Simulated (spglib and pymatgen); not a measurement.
# CuTe₂I: a form to analyse

```cif
data_Cu4I4Te8
_chemical_formula_sum 'Cu4 Te8 I4'
_space_group_name_H-M_alt 'P21/c'
_space_group_IT_number 14
_space_group_name_Hall '-P 2ybc'
_cell_length_a 8.65015
_cell_length_b 5.14467
_cell_length_c 13.18868
_cell_angle_alpha 90.000
_cell_angle_beta 115.292
_cell_angle_gamma 90.000
loop_
_atom_site_label
_atom_site_type_symbol
_atom_site_symmetry_multiplicity
_atom_site_Wyckoff_symbol
_atom_site_fract_x
_atom_site_fract_y
_atom_site_fract_z
_atom_site_occupancy
Cu1 Cu 4 e 0.18790 0.36877 0.25034 1
Te1 Te 4 e 0.28494 0.02544 0.15053 1
Te2 Te 4 e 0.58462 0.21250 0.15207 1
I1 I 4 e 0.09066 0.11755 0.38630 1
```

### Question
Which lines does a powder of this crystal give with neutron radiation (λ = 1.5401 Å)?

### Answer
Simulated powder pattern, neutron, λ = 1.5401 Å (kinematic, ideal powder, no thermal factors, coherent scattering alone; the 30 strongest lines at most, above 1 %, up to 2θ = 90°):

```
2θ (°)  I/Imax (%)             hkl
------  ----------  --------------
14.84          100           (002)
20.64           25           (110)
26.70           82        (-1 1 3)
27.00           21        (-2 1 1)
28.27           72           (112)
28.64           67           (210)
28.85           18        (-2 0 4)
29.80           59        (-2 1 3)
30.98           17        (-3 0 2)
40.63           19  (114)+(-1 2 3)
40.83           22        (-2 2 1)
41.78           43           (023)
43.37           49           (302)
43.88           48        (-3 0 6)
45.51           36        (-1 1 6)
45.84           22        (-2 2 4)
46.73           43        (-4 1 4)
47.15           46        (-4 1 1)
47.70           35           (115)
47.89           37        (-3 2 1)
48.01           38        (-3 2 3)
52.25           34           (025)
54.56           27        (-1 3 1)
54.74           20           (130)
64.57           24        (-6 0 4)
67.73           21           (233)
69.56           19        (-2 3 6)
72.08           18        (-5 2 7)
82.59           20        (-7 1 7)
82.88           18        (-7 1 2)
```

Structure: Materials Project mp-31037, relaxed with DFT. Analysis: spglib and pymatgen, 0.01 Å.
